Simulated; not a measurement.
# BaZrS3 structure problem

```yaml
crystal:
  lattice:
    - [5.04034, 0.00000, 0.00000]
    - [0.00000, 5.04034, 0.00000]
    - [0.00000, 0.00000, 5.04034]
  atoms:
    - { symbol: Ba, position: [0.00000, 0.00000, 0.00000] }
    - { symbol: Zr, position: [0.50000, 0.50000, 0.50000] }
    - { symbol: S, position: [0.00000, 0.50000, 0.50000] }
    - { symbol: S, position: [0.50000, 0.50000, 0.00000] }
    - { symbol: S, position: [0.50000, 0.00000, 0.50000] }
```

**Question.** Give the reciprocal lattice vectors (with 2π) and the volume of the Brillouin zone.

**Answer.** rows in 1/Å:
```
1.2466  0.0000  0.0000
0.0000  1.2466  0.0000
0.0000  0.0000  1.2466
```

Zone volume 1.937 Å⁻³.

**Question.** Reduce the Γ-centred 6×6×6 Monkhorst–Pack mesh by symmetry and time reversal: how many points are left?

**Answer.** 20 of 216.

Relaxed structure: PBE, not spin-polarised, no dispersion term. The cell is a decorated prototype, which may or may not be a known phase. Analysis: spglib and pymatgen, 0.01 Å.
